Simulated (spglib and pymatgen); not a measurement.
# LiMg3 in Imm2

Space group Imm2 (No. 44); a = 3.139 Å, b = 10.114 Å, c = 5.455 Å, α = 90.00°, β = 90.00°, γ = 90.00°

```
atom  site  symmetry       x       y       z
----  ----  --------  ------  ------  ------
Li      2b       mm2  0.5000  0.0000  0.1684
Mg      2a       mm2  0.0000  0.0000  0.6645
Mg      4d       m..  0.0000  0.2491  0.0002
```

The cell is strained by +3 % along [111]; perpendicular directions and fractional coordinates are kept.

Q: Which space group has the crystal after this change?

A: Triclinic, point group 1 (order 1, from 4), Pearson symbol aP4. Sites in one of the equivalent settings:

Space group P1 (No. 1); a = 3.146 Å, b = 5.490 Å, c = 5.991 Å, α = 63.88°, β = 75.26°, γ = 89.58°

| atom | site | symmetry | x | y | z |
|---|---|---|---|---|---|
| Li | 1a | 1 | 0.5000 | 0.1684 | 0.0000 |
| Mg | 1a | 1 | 0.0000 | 0.6645 | 0.0000 |
| Mg | 1a | 1 | 0.2491 | 0.2493 | 0.5018 |
| Mg | 1a | 1 | 0.7509 | 0.7511 | 0.4982 |

Coordinates from mp-1094596 of the Materials Project (computed, not measured). Analysis: spglib and pymatgen, 0.01 Å.
